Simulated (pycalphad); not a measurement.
Effect of Sn content in Al-Sn-Zn

CALPHAD calculation (pycalphad, COST 507 light-alloy database (1999)), 1 atm. The data set is of 1999 and partly superseded. Amounts are mole fractions of atoms.

```
alloy                    liquidus (K)  first solid  solidus (K)                       phases at 500 K
-----------------------  ------------  -----------  -----------  ------------------------------------
Al-2.73Sn-0.4Zn (at.%)            916          fcc          499                 fcc 0.97, liquid 0.03
Al-5.46Sn-0.4Zn (at.%)            903          fcc          499                 fcc 0.94, liquid 0.06
Al-10.93Sn-0.4Zn (at.%)           884          fcc          499                 fcc 0.89, liquid 0.11
Al-16.39Sn-0.4Zn (at.%)           873          fcc          499  fcc 0.83, liquid 0.14, bct (Sn) 0.03
Al-21.86Sn-0.4Zn (at.%)           867          fcc          499  fcc 0.78, liquid 0.16, bct (Sn) 0.06
```
